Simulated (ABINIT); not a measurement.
# A self-consistent single point of InAsF₆ (P1, 8 atoms in the cell) with ABINIT

Method: LDA (PW92), norm-conserving pseudopotentials (PseudoDojo nc-sr-04 LDA standard) (plane waves; ABINIT).

Input:

```
# InAsF6, PseudoDojo nc-sr-04 LDA standard
pp_dirpath "./"
pseudos "In.upf, As.upf, F.upf"
acell 3*1.0
rprim
         7.2175065768    4.1670294082    4.9509633938
        -7.2175065768    4.1670294082    4.9509633938
         0.0000000000   -8.3340588165    4.9509633938
natom 8
ntypat 3
znucl 49 33 9
typat 1 2 3 3 3 3 3 3
xred
         0.0005990000    0.9977400000    0.0005440000
         0.4978520000    0.4988380000    0.5027620000
         0.2975530000    0.5785470000    0.2270310000
         0.7047700000    0.4207580000    0.7769530000
         0.2166060000    0.3010640000    0.5762340000
         0.7804280000    0.7040970000    0.4202750000
         0.5823510000    0.2243600000    0.2950270000
         0.4198410000    0.7745950000    0.7011730000
ecut 42 Ha
occopt 3
tsmear 0.00073499
nband 45
kptopt 1
ngkpt 3 3 3
nshiftk 1
shiftk 0 0 0
nstep 100
toldfe 1.0e-09
prtwf 0
prtden 0
```

Output (repeated stretches shortened):

```
 Symmetries : space group P1 (#  1); Bravais aP (primitive triclinic)

 -outvars: echo values of preprocessed input variables --------
            acell      1.0000000000E+00  1.0000000000E+00  1.0000000000E+00 Bohr
             ecut      4.20000000E+01 Hartree
              ixc       -1012
         kptrlatt        3    0    0      0    3    0      0    0    3
          kptrlen      2.90812167E+01
            natom           8
            nband          45
            ngfft          60      60      60
             nkpt          14
            nstep         100
             nsym           1
           ntypat           3
           occopt           3
            rprim      7.2175065768E+00  4.1670294082E+00  4.9509633938E+00
                      -7.2175065768E+00  4.1670294082E+00  4.9509633938E+00
                       0.0000000000E+00 -8.3340588165E+00  4.9509633938E+00
          spgroup           1
           toldfe      1.00000000E-09 Hartree
           tsmear      7.34990000E-04 Hartree
            typat      1  2  3  3  3  3  3  3
             xred      5.9900000000E-04  9.9774000000E-01  5.4400000000E-04
                       4.9785200000E-01  4.9883800000E-01  5.0276200000E-01
                       2.9755300000E-01  5.7854700000E-01  2.2703100000E-01
                       7.0477000000E-01  4.2075800000E-01  7.7695300000E-01
                       2.1660600000E-01  3.0106400000E-01  5.7623400000E-01
                       7.8042800000E-01  7.0409700000E-01  4.2027500000E-01
                       5.8235100000E-01  2.2436000000E-01  2.9502700000E-01
                       4.1984100000E-01  7.7459500000E-01  7.0117300000E-01
            znucl       49.00000   33.00000    9.00000

== DATASET  1 ==================================================================

 Real(R)+Recip(G) space primitive vectors, cartesian coordinates (Bohr,Bohr^-1):
 R(1)=  7.2175066  4.1670294  4.9509634  G(1)=  0.0692760  0.0399965  0.0673270
 R(2)= -7.2175066  4.1670294  4.9509634  G(2)= -0.0692760  0.0399965  0.0673270
 R(3)=  0.0000000 -8.3340588  4.9509634  G(3)=  0.0000000 -0.0799930  0.0673270
 Unit cell volume ucvol=  8.9341804E+02 bohr^3
 Angles (23,13,12)=  9.62415137E+01  9.62415137E+01  9.62415131E+01 degrees

 getcut: wavevector=  0.0000  0.0000  0.0000  ngfft=  60  60  60
         ecut(hartree)=     42.000   => boxcut(ratio)=   2.12182

12 -1012 2 -1 1894                            pspcod,pspxc,lmax,lloc,mmax
     nproj     2     2     2

12 -1012 2 -1 1326                            pspcod,pspxc,lmax,lloc,mmax
     nproj     2     2     2

12 -1012 2 -1 824                             pspcod,pspxc,lmax,lloc,mmax
     nproj     2     2     1

   5.80774312E+03                                ecore*ucvol(ha*bohr**3)

_setup2: Arith. and geom. avg. npw (full set) are   11620.259   11620.245

--- !BeginCycle
solver: {iscf: 7, nstep: 100, nline: 4, wfoptalg: 0, }
tolerances: {toldfe: 1.00E-09, }
...

     iter   Etot(hartree)      deltaE(h)  residm     vres2
 ETOT  1  -318.07698162427    -3.181E+02 8.843E-01 9.689E+02
 ETOT  2  -319.65335840204    -1.576E+00 3.769E-02 3.423E+02
 ETOT  3  -319.74813041174    -9.477E-02 1.838E-02 4.927E+01
 ETOT  4  -319.75807033200    -9.940E-03 8.262E-03 4.138E+00
 ETOT  5  -319.75794825512     1.221E-04 2.738E-03 2.026E+00
 ETOT  6  -319.75827104049    -3.228E-04 2.391E-03 1.835E-01
   [... 2 lines left out ...]
 ETOT  9  -319.75829146080    -8.724E-07 8.643E-04 2.671E-04
 ETOT 10  -319.75829150014    -3.935E-08 7.560E-04 2.281E-05
 ETOT 11  -319.75829150227    -2.131E-09 6.262E-04 1.893E-06
 ETOT 12  -319.75829150250    -2.291E-10 3.850E-04 1.986E-07
 ETOT 13  -319.75829150252    -2.041E-11 4.856E-04 5.552E-08

 At SCF step   13, etot is converged :
  for the second time, diff in etot=  2.041E-11 < toldfe=  1.000E-09

 Cartesian components of stress tensor (hartree/bohr^3)
  sigma(1 1)=  2.05789467E-04  sigma(3 2)=  1.79584223E-05
  sigma(2 2)=  2.14415561E-04  sigma(3 1)=  1.14428593E-05
  sigma(3 3)=  2.49738934E-04  sigma(2 1)=  2.20211776E-05

 ----iterations are completed or convergence reached----

 reduced coordinates (array xred) for    8 atoms
       0.000599000000      0.997740000000      0.000544000000
       0.497852000000      0.498838000000      0.502762000000
       0.297553000000      0.578547000000      0.227031000000
       0.704770000000      0.420758000000      0.776953000000
       0.216606000000      0.301064000000      0.576234000000
       0.780428000000      0.704097000000      0.420275000000
       0.582351000000      0.224360000000      0.295027000000
       0.419841000000      0.774595000000      0.701173000000
 cartesian forces (eV/Angstrom) at end:
    1     -0.00727950999048    -0.04593003237814    -0.00767315011961
    2      0.43888683599682     0.77308592813537     0.09447849408993
    3      0.34020133955026    -0.22491590353600     0.43210502784448
    4     -0.51671181273718     0.34367246414142    -0.65221693115527
    5      0.37122266244396     0.46792072434057     0.58569007727791
    6     -0.26038375676107    -0.98277132977502    -0.76888832936557
    7     -0.77521784450836    -0.39585301364899     0.62507305867386
    8      0.40928208600605     0.06479116272079    -0.30856824724573
 frms,max,avg= 4.8754824E-01 9.8277133E-01  -6.899E-07 -1.820E-07  1.477E-06 e/A
 length scales=  1.000000000000  1.000000000000  1.000000000000 bohr
              =  0.529177208590  0.529177208590  0.529177208590 angstroms
 Fermi (or HOMO) energy (hartree) =  -0.01034   Average Vxc (hartree)=  -0.34605
 Eigenvalues (hartree) for nkpt=  14  k points:
 kpt#   1, nband= 45, wtk=  0.03704, kpt=  0.0000  0.0000  0.0000 (reduced coord)
  -1.39261   -1.39208   -1.38811   -1.38800   -1.38791   -0.89578   -0.84186   -0.83964
  -0.83492   -0.81208   -0.80821   -0.46465   -0.46418   -0.46408   -0.46366   -0.46365
  -0.40773   -0.25899   -0.25839   -0.25581   -0.18407   -0.18266   -0.17317   -0.16514
  -0.16282   -0.13964   -0.13711   -0.13601   -0.12920   -0.11947   -0.11859   -0.10764
  -0.10639   -0.09950   -0.07567    0.10788    0.17973    0.19842    0.19919    0.31335
   0.32481    0.32925    0.33888    0.36496    0.36638
      occupation numbers for kpt#   1
   2.00000    2.00000    2.00000    2.00000    2.00000    2.00000    2.00000    2.00000
   2.00000    2.00000    2.00000    2.00000    2.00000    2.00000    2.00000    2.00000
   2.00000    2.00000    2.00000    2.00000    2.00000    2.00000    2.00000    2.00000
   2.00000    2.00000    2.00000    2.00000    2.00000    2.00000    2.00000    2.00000
   2.00000    2.00000    2.00000    0.00000    0.00000    0.00000    0.00000    0.00000
   0.00000    0.00000    0.00000    0.00000    0.00000
 prteigrs : prtvol=0 or 1, do not print more k-points.

--- !EnergyTerms
comment             : Components of total free energy in Hartree
kinetic             :  2.15115456546540E+02
hartree             :  1.22273614131331E+02
xc                  : -7.53342348490182E+01
Ewald energy        : -1.57733500137559E+02
psp_core            :  6.50058856592809E+00
local_psp           : -3.47949683722423E+02
non_local_psp       : -8.26305320373214E+01
internal            : -3.19758291502522E+02
'-kT*entropy'       :  2.19519804587665E-15
total_energy        : -3.19758291502522E+02
total_energy_eV     : -8.70106561249290E+03
band_energy         : -3.50105534037786E+01
...

-Cartesian components of stress tensor (GPa)         [Pressure= -6.5701E+00 GPa]
- sigma(1 1)=  6.05453413E+00  sigma(3 2)=  5.28354935E-01
- sigma(2 2)=  6.30832253E+00  sigma(3 1)=  3.36660486E-01
- sigma(3 3)=  7.34757187E+00  sigma(2 1)=  6.47885303E-01

 Calculation completed.
```

The run converged in 13 iterations.

The starting cell comes from a database of computed structures (which also holds hypothetical and non-ambient phases and stackings), without a prior relaxation at this level. Its atoms were displaced at random from the sites of space group no. 148. With a pressure of about -7 GPa the cell is away from its equilibrium volume at this level. Forces in this geometry exceed 1 eV/Å.

Cost on one core of a shared machine: roughly 6 min.
